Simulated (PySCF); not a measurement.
Ga(H)(Et)(OH) (C2H7GaO), SMILES C[CH2][GaH][OH].

Geometry: PBE-D3(BJ)/def2-SVP. The structure was generated by enumeration; whether it is a known compound was not checked. One conformer was computed; it need not be the lowest.

The numbers are results of PBE-D3(BJ)/def2-SVP in PySCF, not measurements.

Frequencies are harmonic and unscaled.

| mode | ν (cm⁻¹) | IR (km/mol) | moving atoms (share of kinetic energy) |
|---|---|---|---|
| 1 | 65 | 0.4 | H 52 %, C 26 %, O 15 % |
| 2 | 110 | 6.5 | O 48 %, C 26 %, H 20 % |
| 3 | 202 | 5.7 | H 90 %, C 9 % |
| 4 | 275 | 13.1 | C 47 %, Ga 26 %, H 21 % |
| 5 | 347 | 88.4 | H 85 %, O 9 % |
| 6 | 499 | 16.1 | H 96 % |
| 7 | 515 | 1.2 | C 58 %, H 30 %, Ga 9 % |
| 8 | 578 | 58.0 | H 87 % |
| 9 | 617 | 35.1 | H 78 %, C 19 % |
| 10 | 665 | 65.6 | O 79 %, Ga 18 % |
| 11 | 799 | 152.8 | H 90 %, O 8 % |
| 12 | 907 | 1.1 | H 91 %, C 9 % |
| 13 | 935 | 6.2 | H 84 %, C 16 % |
| 14 | 1023 | 10.8 | C 74 %, H 26 % |
| 15 | 1167 | 0.8 | H 63 %, C 37 % |
| 16 | 1199 | 1.6 | H 77 %, C 23 % |
| 17 | 1345 | 4.4 | H 83 %, C 17 % |
| 18 | 1378 | 4.3 | H 90 %, C 10 % |
| 19 | 1423 | 2.2 | H 97 % |
| 20 | 1430 | 6.6 | H 97 % |
| 21 | 1929 | 191.8 | H 99 % |
| 22 | 2955 | 37.4 | H 97 % |
| 23 | 2970 | 8.9 | H 95 % |
| 24 | 3014 | 1.9 | H 91 %, C 9 % |
| 25 | 3032 | 22.2 | H 91 %, C 9 % |
| 26 | 3044 | 25.4 | H 91 %, C 9 % |
| 27 | 3728 | 27.1 | H 94 % |
